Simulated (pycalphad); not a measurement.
All values are pycalphad results on the COST 507 light-alloy database (1999) (1 atm), not direct measurements. No gas phase is included, though pure Mg would boil below 1650 K. The database dates from 1999; later assessments differ in places, in temperatures and in the compounds included. The system is extrapolated from its subsystems; higher-order compounds may be missing. Diffusion is slow at the low end, where real alloys seldom reach equilibrium.

Molar enthalpy of Al-2.46Mg-4.4Cr (at.%) in equilibrium (SER reference):

```
T (K)  H (kJ/mol)                     phases
-----  ----------  -------------------------
1650        50.60                     liquid
1570        48.02                     liquid
1490        45.45                     liquid
1410        42.88                     liquid
1330        40.31                     liquid
1250        37.75                     liquid
1210        36.47                     liquid
1170        33.84           liquid + AL11CR2
1090        28.04           liquid + AL11CR2
1010        24.04           liquid + AL13CR2
930         21.15           liquid + AL13CR2
850         11.79              fcc + AL13CR2
810         10.52              fcc + AL13CR2
770          9.29              fcc + AL13CR2
690          6.91              fcc + AL13CR2
610          4.61              fcc + AL13CR2
530          2.39              fcc + AL13CR2
450          0.20  fcc + AL13CR2 + ALMG_BETA
370         -2.01  fcc + AL13CR2 + ALMG_BETA
```

Cooling from 1210 K to 850 K, across the freezing range, releases 24.7 kJ/mol, or 881 J/g. The slope is 32 J/(mol K) in the liquid and 32 J/(mol K) just below the solidus, where it includes any heat of precipitation. Liquidus 1186 K, solidus 880 K. Changes were sought between steps of 40 K, so a narrower field can be missed.

Database names, with the compositions (at.%) that they take in these runs: AL11CR2: Al 85 Cr 15; AL13CR2: Al 87 Cr 13; ALMG_BETA: Al 61 Mg 39.
